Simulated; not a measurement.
Input:

Input for the program:
```yaml
crystal:
  periodic: [false, false, false]
  atoms:
    - {symbol: C, position_ang: [1.61867528, 0.01151370, -0.05790463]}
    - {symbol: C, position_ang: [0.15210933, 0.08235962, 0.04169663]}
    - {symbol: C, position_ang: [-0.93394338, 0.66228183, 0.42136136]}
    - {symbol: C, position_ang: [-1.12049636, -0.63362996, -0.32277600]}
    - {symbol: H, position_ang: [1.98897337, -0.90367361, 0.41198806]}
    - {symbol: H, position_ang: [1.92841166, -0.02334365, -1.10591988]}
    - {symbol: H, position_ang: [2.09549333, 0.86826272, 0.41995368]}
    - {symbol: H, position_ang: [-1.43204361, 1.47774204, 0.91417112]}
    - {symbol: H, position_ang: [-1.40800904, -1.53412646, 0.22085169]}
    - {symbol: H, position_ang: [-1.47089492, -0.62001220, -1.35530879]}
basis:
  gaussian:
    orbitals: aug-cc-pVDZ
magnetization: {spin_polarized: false}
correlation: {method: ccsd_t, electrons: outside_noble_gas}
output: {forces: true}
```

Question: Predict the final energy.

Answer: -155.50945 Eh (CCSD(T)/aug-cc-pVDZ). The basis has 146 functions. The run takes very roughly 2.8 core-minutes.
